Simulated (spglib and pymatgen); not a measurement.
# Na2FeO3 in Cc

```cif
data_Fe4Na8O12
_chemical_formula_sum 'Na8 Fe4 O12'
_space_group_name_H-M_alt 'Cc'
_space_group_IT_number 9
_space_group_name_Hall 'C -2yc'
_cell_length_a 5.49798
_cell_length_b 9.97199
_cell_length_c 5.16033
_cell_angle_alpha 90.000
_cell_angle_beta 106.157
_cell_angle_gamma 90.000
loop_
_atom_site_label
_atom_site_type_symbol
_atom_site_symmetry_multiplicity
_atom_site_Wyckoff_symbol
_atom_site_fract_x
_atom_site_fract_y
_atom_site_fract_z
_atom_site_occupancy
Na1 Na 4 a 0.00341 0.59088 0.00909 1
Na2 Na 4 a 0.00038 0.74489 0.49375 1
Fe1 Fe 4 a 0.48081 0.56517 0.48665 1
O1 O 4 a 0.28829 0.42610 0.22967 1
O2 O 4 a 0.33340 0.71018 0.32862 1
O3 O 4 a 0.19491 0.05078 0.25443 1
```

**Question.** How many optical modes are there at Γ, of which symmetry, and which show in IR and Raman spectra?

**Answer.** Point group m, 12 atoms in the primitive cell, 36 modes. Γ = 18A' + 18A''. Acoustic: 2A' + A''. IR active: 16A' + 17A''. Raman active: 16A' + 17A''. Silent: none. (Labels as in phonopy's character tables, standard setting.)

**Question.** Which tensor components does the point group allow?

**Answer.** 
| Property | Result |
|---|---|
| Point group | m |
| Centre of inversion | no |
| Chiral (Sohncke) group | no |
| Spontaneous polarisation | allowed, components x, z |
| Dielectric tensor | 4 independent; non-zero ε11, ε22, ε33, ε13 |
| Piezoelectric tensor | 10 independent; non-zero d11, d12, d13, d15, d24, d26, d31, d32, d33, d35 |
| Elastic tensor | 13 independent; non-zero C11, C12, C13, C15, C22, C23, C25, C33, C35, C44, C46, C55, C66 |

(Cartesian frame: b along y, a along x; Voigt indices.)

Coordinates from mp-764074 of the Materials Project (computed, not measured). (spglib and pymatgen; tolerance 0.01 Å.)
